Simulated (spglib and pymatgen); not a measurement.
Ce(IO3)4 structure problem

The cell below is in an arbitrary setting: basis, origin, orientation and order of atoms are not standard.

```yaml
crystal:
  lattice:
    - [0.00000, 9.93010, 5.31744]
    - [9.93010, 9.93010, 5.31744]
    - [0.00000, 9.93010, 0.00000]
  atoms:
    - { symbol: Ce, position: [0.62880, 0.35731, 0.35090] }
    - { symbol: Ce, position: [0.62880, 0.85731, 0.35090] }
    - { symbol: I, position: [0.16354, 0.35611, 0.54084] }
    - { symbol: I, position: [0.88582, 0.13383, 0.81616] }
    - { symbol: I, position: [0.37178, 0.08079, 0.88564] }
    - { symbol: I, position: [0.81874, 0.63383, 0.88324] }
    - { symbol: I, position: [0.09406, 0.85851, 0.16096] }
    - { symbol: I, position: [0.16114, 0.35851, 0.09388] }
    - { symbol: I, position: [0.43886, 0.58079, 0.81856] }
    - { symbol: I, position: [0.09646, 0.85611, 0.60792] }
    - { symbol: O, position: [0.72569, 0.76659, 0.72306] }
    - { symbol: O, position: [0.62492, 0.66218, 0.63128] }
    - { symbol: O, position: [0.25664, 0.73564, 0.43545] }
    - { symbol: O, position: [0.90918, 0.77594, 0.95676] }
    - { symbol: O, position: [0.39210, 0.78474, 0.50499] }
    - { symbol: O, position: [0.00096, 0.47898, 0.26635] }
    - { symbol: O, position: [0.34842, 0.43868, 0.74504] }
    - { symbol: O, position: [0.02294, 0.16218, 0.23326] }
    - { symbol: O, position: [0.24430, 0.23564, 0.44779] }
    - { symbol: O, position: [0.53191, 0.44803, 0.97874] }
    - { symbol: O, position: [0.01330, 0.97898, 0.25401] }
    - { symbol: O, position: [0.47471, 0.20213, 0.73274] }
    - { symbol: O, position: [0.78289, 0.01249, 0.96906] }
    - { symbol: O, position: [0.01064, 0.28474, 0.88645] }
    - { symbol: O, position: [0.74644, 0.93868, 0.34702] }
    - { symbol: O, position: [0.09325, 0.70213, 0.11420] }
    - { symbol: O, position: [0.63268, 0.55244, 0.07052] }
    - { symbol: O, position: [0.54425, 0.94803, 0.96640] }
    - { symbol: O, position: [0.71335, 0.26659, 0.73540] }
    - { symbol: O, position: [0.86550, 0.42988, 0.19681] }
    - { symbol: O, position: [0.23466, 0.05244, 0.46854] }
    - { symbol: O, position: [0.24696, 0.92988, 0.81535] }
    - { symbol: O, position: [0.16435, 0.51249, 0.58760] }
    - { symbol: O, position: [0.51116, 0.27594, 0.35478] }
```

Question: Determine the space group and list the independent atoms.

Answer: Tetragonal, point group 4/m, Pearson symbol tP34; the primitive cell holds 34 atoms. Sites, in one of the equivalent choices of origin:

Space group P4₂/n, origin choice 1 (No. 86); a = 9.930 Å, b = 9.930 Å, c = 5.317 Å, α = 90.00°, β = 90.00°, γ = 90.00°

```tsv
atom	site	symmetry	x	y	z
Ce	2a	-4..	0.0000	0.0000	0.0000
I	8g	1	0.2235	0.5012	0.0335
O	8g	1	0.0726	0.1552	0.3093
O	8g	1	0.0814	0.1951	0.8010
O	8g	1	0.3783	0.0907	0.0062
```

Coordinates from mp-23493 of the Materials Project (computed, not measured). (spglib and pymatgen; tolerance 0.01 Å.)
